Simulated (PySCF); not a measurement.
A small calculation by hand: entropy of an ideal gas

Zr(OH)3(NH2) (H5NO3Zr), SMILES [NH2][Zr]([OH])([OH])[OH], multiplicity 1.

Geometry optimised at PBE-D3(BJ)/def2-SVP. The multiplicity is an assumed one; no other spin state was optimised. The structure was generated by enumeration; whether it is a known compound was not checked. The def2 effective core potentials stand for the cores of Zr; spin–orbit coupling is left out. The values are those of a single conformer.

PBE-D3(BJ)/def2-SVP (PySCF 2.14.0) gives the harmonic wavenumbers 115, 151, 152, 154, 157, 169, 245, 246, 261, 261, 295, 324, 432, 458, 624, 680, 687, 698, 1452, 3453, 3543, 3857, 3866, 3868 cm⁻¹ and the rotational temperatures 0.1337, 0.1307, 0.1237 K. The molar mass is 158.27 g/mol, the symmetry number 1, the spin multiplicity 1.

**Question.** Work out the entropy at 298.15 K and 1 atm in the rigid-rotor, harmonic-oscillator model.

**Answer.** 
Translation (Sackur–Tetrode at 1 atm): S = R[1.5 ln M + 2.5 ln T − 1.16487] = 171.9 J/(mol K).
Rotation: q = (√π/σ) T^1.5/√(θA θB θC) = 196000, S = R[ln q + 3/2] = 113.8 J/(mol K).
Vibration: with u = 1.4388 ν/T, each mode gives R[u/(e^u − 1) − ln(1 − e^−u)]:
```tsv
ν (cm⁻¹)	modes	u	S (J/(mol K))
115	1	0.55	13.32
151	1	0.73	11.13
152	1	0.73	11.08
154	1	0.74	10.97
157	1	0.76	10.82
169	1	0.82	10.24
245	1	1.18	7.39
246	1	1.19	7.36
261	2	1.26	13.85
295	1	1.42	6.05
324	1	1.56	5.40
432	1	2.08	3.57
458	1	2.21	3.23
624	1	3.01	1.72
680	1	3.28	1.38
687	1	3.32	1.35
698	1	3.37	1.29
1452	1	7.01	0.06
```
The stiffer modes add less than 0.005 each. Sum 120.2 J/(mol K).
Spin: R ln 1 = 0.0 J/(mol K).
Total 405.9 J/(mol K); the program's own thermochemistry gives 406.0. Translation makes up 42 % and vibration 30 %. Anharmonicity, hindered rotation and orbital degeneracy are left out.
